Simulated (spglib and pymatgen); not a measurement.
Space group Immm (No. 71); a = 4.467 Å, b = 8.746 Å, c = 13.268 Å, α = 90.00°, β = 90.00°, γ = 90.00°

```
atom  site  symmetry       x       y       z
----  ----  --------  ------  ------  ------
Ce      2a       mmm  0.0000  0.0000  0.0000
Ce      4i       mm2  0.0000  0.0000  0.2944
Zn      8l       m..  0.0000  0.3572  0.3434
Zn      8l       m..  0.0000  0.2854  0.1410
Zn      4h       m2m  0.0000  0.1794  0.5000
Zn      2d       mmm  0.0000  0.5000  0.0000
```

Task: List the spots of the zero-order Laue zone for the beam along [100].

Result: one of each Friedel pair, out to 0.46 1/Å (kinematic intensities, thin crystal, no double diffraction; above 0.5 % of the strongest):

```json
[
 {"hkl": "002", "g (1/Å)": "0.151", "d (Å)": "6.634", "I (%)": "2.8"},
 {"hkl": "020", "g (1/Å)": "0.229", "d (Å)": "4.373", "I (%)": "8.3"},
 {"hkl": "013", "g (1/Å)": "0.253", "d (Å)": "3.947", "I (%)": "6.9"},
 {"hkl": "0 1 -3", "g (1/Å)": "0.253", "d (Å)": "3.947", "I (%)": "6.9"},
 {"hkl": "022", "g (1/Å)": "0.274", "d (Å)": "3.651", "I (%)": "0.8"},
 {"hkl": "0 2 -2", "g (1/Å)": "0.274", "d (Å)": "3.651", "I (%)": "0.8"},
 {"hkl": "031", "g (1/Å)": "0.351", "d (Å)": "2.848", "I (%)": "2.3"},
 {"hkl": "0 3 -1", "g (1/Å)": "0.351", "d (Å)": "2.848", "I (%)": "2.3"},
 {"hkl": "024", "g (1/Å)": "0.378", "d (Å)": "2.643", "I (%)": "57"},
 {"hkl": "0 2 -4", "g (1/Å)": "0.378", "d (Å)": "2.643", "I (%)": "57"},
 {"hkl": "015", "g (1/Å)": "0.394", "d (Å)": "2.539", "I (%)": "9.1"},
 {"hkl": "0 1 -5", "g (1/Å)": "0.394", "d (Å)": "2.539", "I (%)": "9.1"},
 {"hkl": "033", "g (1/Å)": "0.411", "d (Å)": "2.434", "I (%)": "48"},
 {"hkl": "0 3 -3", "g (1/Å)": "0.411", "d (Å)": "2.434", "I (%)": "48"},
 {"hkl": "006", "g (1/Å)": "0.452", "d (Å)": "2.211", "I (%)": "100"},
 {"hkl": "040", "g (1/Å)": "0.457", "d (Å)": "2.187", "I (%)": "23"}
]
```

Coordinates from mp-862292 of the Materials Project (computed, not measured). Worked out with spglib and pymatgen to 0.01 Å.
